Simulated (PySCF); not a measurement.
Gas-phase reaction: 3 GaHCl2 + O3 ⇌ 3 GaOH + 6 Cl

Energies from PySCF (xtb for GFN2), thermal terms from the rigid-rotor harmonic-oscillator model, ideal gas at 1 bar. † marks an energy on the PBE0/def2-TZVP geometry and frequencies; other levels use their own. Open shells (unrestricted): Cl (multiplicity 2, electronic degeneracy 6); the rest are closed-shell singlets. GFN2 has no spin-polarisation term. Spin-orbit splitting is ignored; it lowers the true energy and changes the entropy of Cl. Ga: all electrons, no relativistic terms. GaHCl2, GaOH: computed as isolated molecules; such fragments, hydroxides, amides, oligomers or adducts are transient or little studied in the gas. The harmonic model lacks anharmonicity and excited electronic states, which grow with temperature; levels with a mode under 35 cm⁻¹ are left out. Strong static correlation: O3. Warning, point group unlike the PBE0 one: GaOH (GFN2-xTB).

```json
[
 {"level": "BLYP/def2-TZVP†", "ΔE electronic, kJ": "831", "ΔH°(298 K), kJ": "844", "ΔS°(298 K), J/K": "614", "ΔG°(800 K), kJ": "349"},
 {"level": "GFN2-xTB", "ΔE electronic, kJ": "731", "ΔH°(298 K), kJ": "758", "ΔS°(298 K), J/K": "554", "ΔG°(800 K), kJ": "311"},
 {"level": "PBE/def2-TZVP†", "ΔE electronic, kJ": "1025", "ΔH°(298 K), kJ": "1037", "ΔS°(298 K), J/K": "614", "ΔG°(800 K), kJ": "542"},
 {"level": "PBE0/def2-SVP†", "ΔE electronic, kJ": "982", "ΔH°(298 K), kJ": "995", "ΔS°(298 K), J/K": "614", "ΔG°(800 K), kJ": "500"},
 {"level": "r2SCAN/def2-TZVP†", "ΔE electronic, kJ": "1022", "ΔH°(298 K), kJ": "1035", "ΔS°(298 K), J/K": "614", "ΔG°(800 K), kJ": "540"},
 {"level": "LDA/def2-TZVP†", "ΔE electronic, kJ": "1291", "ΔH°(298 K), kJ": "1303", "ΔS°(298 K), J/K": "614", "ΔG°(800 K), kJ": "808"},
 {"level": "ωB97M-V/def2-TZVP†", "ΔE electronic, kJ": "924", "ΔH°(298 K), kJ": "937", "ΔS°(298 K), J/K": "614", "ΔG°(800 K), kJ": "442"}
]
```
ΔH° is lowest at GFN2-xTB and highest at LDA/def2-TZVP†. No reference value is set beside these.
